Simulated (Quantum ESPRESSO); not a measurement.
CsNbN2, space group Fd-3m (No. 227):

```xyz
8
Lattice="0.0000 4.4812 4.4812 4.4812 0.0000 4.4812 4.4812 4.4812 0.0000" Properties=species:S:1:pos:R:3 pbc="T T T"
Cs     2.2406     2.2406     2.2406
Cs     0.0000     0.0000     0.0000
Nb     6.7217     6.7217     6.7217
Nb     4.4812     4.4812     4.4812
N      5.6015     5.6014     5.6014
N      5.6014     3.3609     3.3609
N      3.3609     3.3609     5.6014
N      3.3609     5.6014     3.3609
```
Geometry: a computed entry of the Materials Project; it was not checked against measured cells. It is CsNbN2 in Fd-3m; whether this form has been observed was not checked. Stability against distortions was not tested. The run has no spin polarisation.

| site | Wyckoff letter | site symmetry |
|---|---|---|
| Cs | b | -43m |
| Nb | a | -43m |
| N | c | -3m |

Cores are frozen. Against all-electron runs on small test molecules, this scheme's |Vzz| missed by under 1 % on N.

**Question.** Where does symmetry force the field gradient to vanish or to be axial, and what does a PBE PAW density (pw.x of a modified build of Quantum ESPRESSO, JTH datasets) with the all-electron reconstruction of Petrilli and co-workers give?

**Answer.** 
```csv
site,by symmetry,Vzz (a.u.),η_Q
Cs,vanishes (cubic site),0,–
Nb,vanishes (cubic site),0,–
N,"axial, η = 0 (an axis of order 3 or more)",-0.259,0.00
```
